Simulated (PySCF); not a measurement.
Gas-phase reaction: SiBr2 + 4 H ⇌ SiH3Br + HBr

Computed with PySCF and rigid-rotor harmonic-oscillator thermochemistry at 1 bar. The comparison is the NASA 1993 polynomial table, which mixes measured and estimated data. † marks an energy on the PBE0/def2-TZVP geometry and frequencies; other levels use their own. MP2 freezes the core. 6-31G* has spherical d functions here. Open shells (unrestricted): H (multiplicity 2); the rest are closed-shell singlets. B3LYP is the form with VWN-RPA correlation. Br: all electrons, no relativistic terms. MP2 isn't extrapolated to the basis-set limit; its ΔH°(298 K) is -866.3 kJ in def2-SVP and -895.5 kJ in def2-TZVPP. The harmonic model lacks anharmonicity and excited electronic states, which grow with temperature; levels with a mode under 35 cm⁻¹ are left out. The table's entry may be an old estimate for SiBr2, SiH3Br (not checked at source).

log10 K (1 bar standard state):

| T (K) | table | B3LYP/6-31G* | B3LYP/def2-TZVP† | M06-2X/def2-TZVP† | MP2/def2-SVP† | PBE/def2-TZVP† |
|---|---|---|---|---|---|---|
| 600 | 65.0 | 64.2 | 65.2 | 62.9 | 59.1 | 60.3 |
| 800 | 44.3 | 43.7 | 44.5 | 42.7 | 39.9 | 40.8 |
| 1000 | 31.8 | 31.3 | 32.0 | 30.6 | 28.3 | 29.0 |
| 1200 | 23.5 | 23.0 | 23.6 | 22.4 | 20.5 | 21.1 |
| 1400 | 17.5 | 17.1 | 17.6 | 16.6 | 15.0 | 15.5 |
Ten kJ in ΔG° is worth 0.87 decades in K at 600 K and 0.37 at 1400 K.
